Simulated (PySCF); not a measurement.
Gas-phase reaction: 3 SiH3F = SiHF2 + 2 SiH4 + F

Computed with PySCF and rigid-rotor harmonic-oscillator thermochemistry at 1 bar. † marks an energy on the PBE0/def2-TZVP geometry and frequencies; other levels use their own. MP2 and CCSD(T) freeze the core. 6-31G* has spherical d functions here. Open shells (unrestricted): SiHF2 (multiplicity 2), F (multiplicity 2, electronic degeneracy 6); the rest are closed-shell singlets. Spin-orbit splitting is ignored; it lowers the true energy and changes the entropy of F. B3LYP is the form with VWN-RPA correlation. SiHF2: computed as isolated molecules; such fragments, hydroxides, amides, oligomers or adducts are transient or little studied in the gas. MP2 isn't extrapolated to the basis-set limit; its ΔH°(298 K) is 597.8 kJ in def2-SVP and 643.0 kJ in def2-TZVPP. CCSD(T) isn't extrapolated to the basis-set limit; its ΔH°(298 K) is 567.9 kJ in def2-SVP and 609.0 kJ in def2-TZVPP. The harmonic model lacks anharmonicity and excited electronic states, which grow with temperature; levels with a mode under 35 cm⁻¹ are left out.

ΔH° and ΔS° at 298 K: B3LYP/6-31G* 586 kJ, 127 J/K; CCSD(T)/def2-TZVPP† 609 kJ, 127 J/K; M06-2X/def2-TZVP† 620 kJ, 127 J/K; MP2/def2-SVP† 598 kJ, 127 J/K; PBE/def2-SVP 588 kJ, 127 J/K.

Q: With the heat capacities included, give log10 K (1 bar) at 800, 1000, 1600, 1800, 2000 K from B3LYP/6-31G*, CCSD(T)/def2-TZVPP†, M06-2X/def2-TZVP†, MP2/def2-SVP†, PBE/def2-SVP.

A: 
```json
[
 {"T (K)": "800", "B3LYP/6-31G*": "-31.4", "CCSD(T)/def2-TZVPP†": "-33.0", "M06-2X/def2-TZVP†": "-33.7", "MP2/def2-SVP†": "-32.3", "PBE/def2-SVP": "-31.6"},
 {"T (K)": "1000", "B3LYP/6-31G*": "-23.7", "CCSD(T)/def2-TZVPP†": "-25.0", "M06-2X/def2-TZVP†": "-25.5", "MP2/def2-SVP†": "-24.4", "PBE/def2-SVP": "-23.9"},
 {"T (K)": "1600", "B3LYP/6-31G*": "-12.2", "CCSD(T)/def2-TZVPP†": "-13.0", "M06-2X/def2-TZVP†": "-13.4", "MP2/def2-SVP†": "-12.6", "PBE/def2-SVP": "-12.3"},
 {"T (K)": "1800", "B3LYP/6-31G*": "-10.1", "CCSD(T)/def2-TZVPP†": "-10.8", "M06-2X/def2-TZVP†": "-11.1", "MP2/def2-SVP†": "-10.5", "PBE/def2-SVP": "-10.2"},
 {"T (K)": "2000", "B3LYP/6-31G*": "-8.4", "CCSD(T)/def2-TZVPP†": "-9.0", "M06-2X/def2-TZVP†": "-9.3", "MP2/def2-SVP†": "-8.7", "PBE/def2-SVP": "-8.5"}
]
```
